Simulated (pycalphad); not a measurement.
Source of the numbers: pycalphad with the COST 507 light-alloy database (1999); pressure 1 atm. The data set is of 1999 and partly superseded. Amounts are mole fractions of atoms.

Task: Give the equilibrium state of Al-4.28Li-1.39Cu (at.%) at 302 °C.

Result: FCC_A1, fraction 0.928, with 2.4 Li, 0.07 Cu at.%; ALCULI_T1, fraction 0.038, with 25.0 Li, 25.0 Cu at.%; ALCULI_T2, fraction 0.035, with 32.0 Li, 11.0 Cu at.%.

Task: Give the equilibrium state of Al-4.28Li-1.39Cu (at.%) at 602 °C.

Result: FCC_A1, fraction 0.906, with 4.0 Li, 0.67 Cu at.%; LIQUID, fraction 0.094, with 6.6 Li, 8.4 Cu at.%.

Database names, with the compositions (at.%) that they take in these runs: ALCULI_T1: Al 50 Li 25 Cu 25; ALCULI_T2: Al 57 Li 32 Cu 11. FCC_A1 is fcc.
